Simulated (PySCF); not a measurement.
Gas-phase reaction: 2 AlCl2NH2 + 2 Cl + NH2 → 2 AlCl3.NH3 + N

Method: PySCF energies plus ideal-gas RRHO corrections (1 bar). † marks an energy on the PBE0/def2-TZVP geometry and frequencies; other levels use their own. MP2 freezes the core. 6-31G* has spherical d functions here. Open shells (unrestricted): Cl (multiplicity 2, electronic degeneracy 6), NH2 (multiplicity 2), N (multiplicity 4); the rest are closed-shell singlets. Spin-orbit splitting is ignored; it lowers the true energy and changes the entropy of Cl. B3LYP is the form with VWN-RPA correlation. Adducts (AlCl3.NH3) have no counterpoise correction, and HF, PBE, BLYP, B3LYP and PBE0 lack dispersion. AlCl2NH2: computed as isolated molecules; such fragments, hydroxides, amides, oligomers or adducts are transient or little studied in the gas. MP2 isn't extrapolated to the basis-set limit; its ΔH°(298 K) is -605.0 kJ in def2-SVP and -585.4 kJ in def2-TZVPP. The harmonic model lacks anharmonicity and excited electronic states, which grow with temperature; levels with a mode under 35 cm⁻¹ are left out. Soft modes under 120 cm⁻¹ make the harmonic entropy rough for AlCl3.NH3.

```json
[
 {"level": "B3LYP/def2-TZVP†", "ΔE electronic, kJ": "-504", "ΔH°(298 K), kJ": "-479", "ΔS°(298 K), J/K": "-279", "ΔG°(600 K), kJ": "-312"},
 {"level": "HF/6-31G*", "ΔE electronic, kJ": "-632", "ΔH°(298 K), kJ": "-605", "ΔS°(298 K), J/K": "-280", "ΔG°(600 K), kJ": "-436"},
 {"level": "HF/def2-TZVP†", "ΔE electronic, kJ": "-588", "ΔH°(298 K), kJ": "-564", "ΔS°(298 K), J/K": "-279", "ΔG°(600 K), kJ": "-396"},
 {"level": "M06-2X/def2-TZVP†", "ΔE electronic, kJ": "-589", "ΔH°(298 K), kJ": "-564", "ΔS°(298 K), J/K": "-279", "ΔG°(600 K), kJ": "-397"},
 {"level": "MP2/def2-TZVPP†", "ΔE electronic, kJ": "-610", "ΔH°(298 K), kJ": "-585", "ΔS°(298 K), J/K": "-279", "ΔG°(600 K), kJ": "-418"},
 {"level": "PBE/def2-SVP", "ΔE electronic, kJ": "-578", "ΔH°(298 K), kJ": "-555", "ΔS°(298 K), J/K": "-285", "ΔG°(600 K), kJ": "-384"},
 {"level": "PBE/def2-TZVP†", "ΔE electronic, kJ": "-527", "ΔH°(298 K), kJ": "-503", "ΔS°(298 K), J/K": "-279", "ΔG°(600 K), kJ": "-335"},
 {"level": "LDA/def2-TZVP†", "ΔE electronic, kJ": "-618", "ΔH°(298 K), kJ": "-593", "ΔS°(298 K), J/K": "-279", "ΔG°(600 K), kJ": "-426"}
]
```
ΔH° is lowest at HF/6-31G* and highest at B3LYP/def2-TZVP†. No reference value is set beside these.
